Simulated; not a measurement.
C₇H₁₁Pt, doublet, at a GFN2-xTB geometry (such geometries of metal compounds can be far from the true shape) (the multiplicity is a formal guess) (core potentials on Pt). Base run: HF/def2-SVP.

Input for the program:
Input for the program:
```yaml
crystal:
  periodic: [false, false, false]
  atoms:
    - {symbol: Pt, position_ang: [0.20309142, 0.25703148, 0.01107343]}
    - {symbol: C, position_ang: [-0.11108520, -2.05712771, 0.16480174]}
    - {symbol: C, position_ang: [-0.57653382, -1.64765407, -1.11450172]}
    - {symbol: C, position_ang: [-1.68116944, -0.77821463, -0.92151692]}
    - {symbol: C, position_ang: [-1.90488482, -0.65968000, 0.46143828]}
    - {symbol: C, position_ang: [-0.92700443, -1.45500662, 1.13684813]}
    - {symbol: H, position_ang: [0.64067802, -2.80839181, 0.34652816]}
    - {symbol: H, position_ang: [-0.22510024, -2.02257522, -2.06370744]}
    - {symbol: H, position_ang: [-2.32308528, -0.39793294, -1.69981906]}
    - {symbol: H, position_ang: [-2.73948815, -0.16097385, 0.92923378]}
    - {symbol: H, position_ang: [-0.90706551, -1.65628068, 2.19660729]}
    - {symbol: C, position_ang: [2.05219959, 0.63993356, 0.76777193]}
    - {symbol: H, position_ang: [2.25671898, -0.14538813, 1.50368604]}
    - {symbol: H, position_ang: [2.17101899, 1.60943902, 1.25547314]}
    - {symbol: H, position_ang: [2.80832471, 0.57244803, -0.02238250]}
    - {symbol: C, position_ang: [0.16937859, 2.17911491, -0.65510413]}
    - {symbol: H, position_ang: [-0.33491757, 2.79805450, 0.09733155]}
    - {symbol: H, position_ang: [-0.44165060, 2.18752404, -1.56458911]}
    - {symbol: H, position_ang: [1.12803306, 2.64742867, -0.88051374]}
basis:
  gaussian:
    orbitals: def2-SVP
hamiltonian:
  xc: hf
magnetization: {spin_polarized: true, initial_magnetization: 1}
```

Variants of this job, named by their change:

| change | ΔE vs base (µEh) | outcome |
|---|---|---|
| base | 0.0 | converged |
| forces = on | 0.0 | converged |
| lower_state_search = full | 0.0 | converged |
| fitting.mean_field = def2-universal-JKFIT | 164 | converged |
| point_charge = charge:-1.0 position_ang:-1.4605, 3.8552, 4.417 | -352 | converged |
| accuracy = high | -8.8 | converged |
| lower_state_search = light | 0.0 | converged |
| nuclear_model = gaussian | 21.8 | converged |
| point_charge = charge:1.0 position_ang:-3.4022, 4.5238, 2.1372 | -3917 | converged |
| lower_state_search = off | 0.0 | converged |
| fitting.mean_field = cc-pVTZ-JKFIT | - | input refused |

- fitting.mean_field = cc-pVTZ-JKFIT: ended with `Error: cc-pvtz-jkfit.bse: the basis set cc-pVTZ-JKFIT has no functions for Pt`
